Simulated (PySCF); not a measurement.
Gas-phase reaction: 2 GeO₂ + 2 CO ⇌ Ge₂O₂ + 2 CO₂

Method: PySCF energies plus ideal-gas RRHO corrections (1 bar). † marks an energy on the PBE0/def2-TZVP geometry and frequencies. MP2 freezes the core. All species are closed-shell singlets. Ge: all electrons, no relativistic terms. GeO₂, Ge₂O₂: computed as isolated molecules; such fragments, hydroxides, amides, oligomers or adducts are transient or little studied in the gas. MP2 isn't extrapolated to the basis-set limit.

PBE/def2-TZVP† gives ΔH°(298 K) = -711 kJ.

### Question
What do r2SCAN/def2-TZVP†, BLYP/def2-TZVP†, MP2/def2-SVP† give?

### Answer
r2SCAN/def2-TZVP†: -734 kJ; BLYP/def2-TZVP†: -660 kJ; MP2/def2-SVP†: -673 kJ. For scale, ΔH°(298 K) is -711 kJ at this level, -734 kJ at ωB97M-V/def2-TZVP†, and runs from -1003 to -636 kJ over the 20 levels computed.
